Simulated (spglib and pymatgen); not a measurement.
```
CELL_PARAMETERS angstrom
      4.01212     0.00000     0.00000
     -2.00606     3.47460     0.00000
      0.00000     0.00000     7.99802
ATOMIC_POSITIONS crystal
  Nd 0.66667 0.33333 0.75000
  Nd 0.33333 0.66667 0.25000
  H  0.66667 0.33333 0.25000
  H  0.33333 0.66667 0.75000
  Se 0.00000 0.00000 0.50000
  Se 0.00000 0.00000 0.00000
```

**Question.** Give the reciprocal lattice vectors (with 2π) and the volume of the Brillouin zone.

**Answer.** rows in 1/Å:
```
1.5661  0.9042  0.0000
0.0000  1.8083  0.0000
0.0000  0.0000  0.7856
```

Zone volume 2.225 Å⁻³.

**Question.** How many irreducible k-points remain of a Γ-centred 12×12×4 mesh, with time reversal?

**Answer.** 57 of 576.

Structure: Materials Project mp-1207192, relaxed with DFT. Worked out with spglib and pymatgen to 0.01 Å.
